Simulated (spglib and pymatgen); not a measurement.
# MgHOF in Pnma

Space group Pnma (No. 62); a = 10.219 Å, b = 3.127 Å, c = 4.726 Å, α = 90.00°, β = 90.00°, γ = 90.00°

| atom | site | symmetry | x | y | z |
|---|---|---|---|---|---|
| Mg | 4c | .m. | 0.3682 | 0.2500 | 0.0114 |
| H | 4c | .m. | 0.0709 | 0.2500 | 0.0885 |
| O | 4c | .m. | 0.0496 | 0.2500 | 0.2886 |
| F | 4c | .m. | 0.2071 | 0.2500 | 0.7517 |

### Question
List all atoms of the conventional cell.

### Answer
16 atoms, in fractional coordinates:

```tsv
atom	x	y	z
Mg	0.1318	0.7500	0.5114
Mg	0.3682	0.2500	0.0114
Mg	0.6318	0.7500	0.9886
Mg	0.8682	0.2500	0.4886
H	0.0709	0.2500	0.0885
H	0.4291	0.7500	0.5885
H	0.5709	0.2500	0.4115
H	0.9291	0.7500	0.9115
O	0.0496	0.2500	0.2886
O	0.4504	0.7500	0.7886
O	0.5496	0.2500	0.2114
O	0.9504	0.7500	0.7114
F	0.2071	0.2500	0.7517
F	0.2929	0.7500	0.2517
F	0.7071	0.2500	0.7483
F	0.7929	0.7500	0.2483
```

Structure: Materials Project mp-1189172, relaxed with DFT. Analysis: spglib and pymatgen, 0.01 Å.
